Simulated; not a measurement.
One composition, many first guesses: C2Ti2. Multiplicity 1 throughout.

Calculation: PBE0-D3(BJ)/def2-TZVP, restricted as run.

```csv
,start,first stationary point,final structure,point group,ΔE (kcal/mol)
A,"rhombus, atoms in the order Ti-C-Ti-C",minimum,"network as at the start; planar, 5 bonds (2 C with 2 neighbours, 2 Ti with 3 neighbours)",D2h,2.1
B,"planar ring, atoms in the order Ti-C-Ti-C",minimum,"network as at the start; planar, 5 bonds (2 C with 2 neighbours, 2 Ti with 3 neighbours)",D2h,2.1
C,"tetrahedron, atoms in the order Ti-C-Ti-C",minimum,"three-dimensional, 6 bonds (2 C with 3 neighbours, 2 Ti with 3 neighbours)",C2v,14.2
D,"linear chain, atoms in the order Ti-C-Ti-C",minimum,"planar, 5 bonds (1 C with 2 neighbours, 1 C with 3 neighbours, 1 Ti with 2 neighbours, 1 Ti with 3 neighbours)",Cs,0.0
E,"zigzag chain, atoms in the order Ti-C-Ti-C",minimum,"planar, 5 bonds (2 C with 2 neighbours, 2 Ti with 3 neighbours)",D2h,2.1
F,"centred triangle, atoms in the order Ti-C-Ti-C",minimum,"planar, 5 bonds (2 C with 2 neighbours, 2 Ti with 3 neighbours)",D2h,2.1
G,"butterfly, atoms in the order Ti-C-Ti-C",minimum,"network as at the start; planar, 5 bonds (2 C with 2 neighbours, 2 Ti with 3 neighbours)",D2h,2.1
```

ΔE is the electronic energy of the final structure above the lowest one found. Bonds are judged by distance (1.2 times the sum of covalent radii, 1.32 for bridging hydrogen, 1.5 where pieces are held stiffly; atoms across a flat four-ring of two O, N, S or halogen bridges, and doubly bridged s-block atoms, are not joined). An optimiser finds the nearest stationary point, so a lower structure may exist.
The multiplicity was held at 1; other spin states were not compared, and one may lie lower.
D: The run left the line of its start without a push: numerical noise or an electronic solution of lower symmetry bent it.
